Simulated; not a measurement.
Process, species as SMILES: Cc1cccc(C)n1 [2,6-dimethylpyridine] + 7 C (CH4) + N (NH3) → 2 C=C (C2H4) + C=N (CH3N) + 4 CC (C2H6) [ethane] + CN (CH5N)
Structures are relaxed separately at B3LYP-D3(BJ)/def2-TZVP. Unstable Hartree-Fock reference: Cc1cccc(C)n1.

Quantity: bond separation energy (electronic energy difference), in kcal/mol. Correlated levels leave the core frozen unless marked. No spin-orbit coupling. Non-relativistic. CBS marks a two-point X^-3 extrapolation of the correlation energy; Hartree-Fock from the larger set. The bracket is a focal-point correction in the basis named.

```
level                                              program  bond separation energy (kcal/mol)
-------------------------------------------------  -------  ---------------------------------
PBE0/STO-3G                                        unnamed                               83.6
PBE0/def2-TZVPD                                    unnamed                               78.9
BHLYP/def2-TZVPD                                   unnamed                         (withheld)
r2SCANh/def2-TZVPD                                 unnamed                               83.8
SCS-MP2/aug-cc-pVTZ                                unnamed                               78.3
CCSD/cc-pVDZ                                       unnamed                               68.6
CCSD/cc-pwCVTZ                                     unnamed                               71.5
RI-MP2/CBS(cc-pVTZ,cc-pVQZ)+[CCSD(T)-MP2]/cc-pVTZ  unnamed                         (withheld)
```

What belongs in the gaps?


- BHLYP/def2-TZVPD, bond separation energy (kcal/mol): 74.2
- RI-MP2/CBS(cc-pVTZ,cc-pVQZ)+[CCSD(T)-MP2]/cc-pVTZ, bond separation energy (kcal/mol): 76.1
